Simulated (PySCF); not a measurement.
SMILES c1c(occ1)[SiH2][SiH2][SiH3] (GFN2-xTB optimised geometry):

```
18

Si    -2.339     1.489     1.495
Si    -2.622    -0.598     0.529
Si    -0.665    -1.723     0.001
C      0.664    -0.397     0.000
C      2.031    -0.397     0.000
C      2.444     0.955     0.000
C      1.299     1.691     0.001
O      0.225     0.890    -0.001
H     -3.510     1.906     2.277
H     -1.212     1.511     2.432
H     -2.119     2.549     0.511
H     -3.438    -1.467     1.398
H     -3.448    -0.492    -0.688
H     -0.612    -2.379    -1.315
H     -0.217    -2.749     0.954
H      2.661    -1.263     0.000
H      3.448     1.327     0.001
H      1.125     2.749     0.004
```

Method: PBE0/def2-SVP in PySCF 2.14.0.

What are the frontier orbital energies and the dipole moment?

HOMO-2 -8.33 eV, HOMO-1 -8.23 eV, HOMO -6.72 eV, LUMO -0.44 eV, LUMO+1 -0.27 eV; dipole moment 1.18 D.

Meta-Löwdin charges at PBE0/def2-SVP: Si1 0.24, Si2 0.10, Si3 0.37, C4 -0.07, C5 -0.15, C6 -0.17, C7 0.05, O8 -0.23, H9 -0.08, H10 -0.07, H11 -0.07, H12 -0.06, H13 -0.06, H14 -0.08, H15 -0.08, H16 0.12, H17 0.12, H18 0.13.
